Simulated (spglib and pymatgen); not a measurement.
**LaCe(B$_{2}$Rh$_{3}$)$_{2}$ in Pmmm**

Space group Pmmm (No. 47); a = 3.122 Å, b = 5.531 Å, c = 9.581 Å, α = β = γ = 90.00°

```
atom  site  symmetry       x       y       z
----  ----  --------  ------  ------  ------
La      1c       mmm  0.0000  0.0000  0.5000
Ce      1e       mmm  0.0000  0.5000  0.0000
B       2r       mm2  0.0000  0.5000  0.3326
B       2q       mm2  0.0000  0.0000  0.1657
Rh      1b       mmm  0.5000  0.0000  0.0000
Rh      1h       mmm  0.5000  0.5000  0.5000
Rh      4v       m..  0.5000  0.2519  0.2474
```

**Question.** How many optical modes are there at Γ, of which symmetry, and which show in IR and Raman spectra?

**Answer.** Point group mmm, 12 atoms in the primitive cell, 36 modes. Γ = 4Ag + B1g + 3B2g + 4B3g + Au + 8B1u + 8B2u + 7B3u. Acoustic: B1u + B2u + B3u. IR active: 7B1u + 7B2u + 6B3u. Raman active: 4Ag + B1g + 3B2g + 4B3g. Silent: Au. (Labels as in phonopy's character tables, standard setting.)

Structure: Materials Project mp-1223015, relaxed with DFT. By spglib and pymatgen, symprec 0.01 Å.
